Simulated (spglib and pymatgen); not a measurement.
## TbZnRh in Pnma

Space group Pnma (No. 62); a = 6.9185 Å, b = 4.0115 Å, c = 8.0841 Å, α = β = γ = 90.00°

```json
[
 {"atom": "Tb", "site": "4c", "symmetry": ".m.", "x": "0.0386", "y": "0.2500", "z": "0.3156"},
 {"atom": "Zn", "site": "4c", "symmetry": ".m.", "x": "0.1361", "y": "0.2500", "z": "0.9373"},
 {"atom": "Rh", "site": "4c", "symmetry": ".m.", "x": "0.2437", "y": "0.7500", "z": "0.1236"}
]
```

Question: Describe the stacking of atomic layers parallel to (001) and the surface mesh of an ideal cut.

Answer: Surface mesh 4.011 Å × 6.918 Å, angle 90.0°, area 27.75 Å². The stacking repeats (up to a lateral shift) every 8.084 Å. Layers (atoms within 0.1 Å grouped), per mesh:

```json
[
 {"layer": "1", "height (Å)": "0.00", "atoms": "Tb", "gap to next (Å)": "0.49"},
 {"layer": "2", "height (Å)": "0.49", "atoms": "Rh", "gap to next (Å)": "0.49"},
 {"layer": "3", "height (Å)": "0.98", "atoms": "Zn", "gap to next (Å)": "1.01"},
 {"layer": "4", "height (Å)": "2.00", "atoms": "Zn", "gap to next (Å)": "0.49"},
 {"layer": "5", "height (Å)": "2.49", "atoms": "Rh", "gap to next (Å)": "0.49"},
 {"layer": "6", "height (Å)": "2.98", "atoms": "Tb", "gap to next (Å)": "1.06"},
 {"layer": "7", "height (Å)": "4.04", "atoms": "Tb", "gap to next (Å)": "0.49"},
 {"layer": "8", "height (Å)": "4.53", "atoms": "Rh", "gap to next (Å)": "0.49"},
 {"layer": "9", "height (Å)": "5.03", "atoms": "Zn", "gap to next (Å)": "1.01"},
 {"layer": "10", "height (Å)": "6.04", "atoms": "Zn", "gap to next (Å)": "0.49"},
 {"layer": "11", "height (Å)": "6.53", "atoms": "Rh", "gap to next (Å)": "0.49"},
 {"layer": "12", "height (Å)": "7.02", "atoms": "Tb", "gap to next (Å)": "1.06"}
]
```

The structure is the DFT-relaxed one (GGA, GGA+U or r2SCAN) of Materials Project entry mp-13378. Worked out with spglib and pymatgen to 0.01 Å.
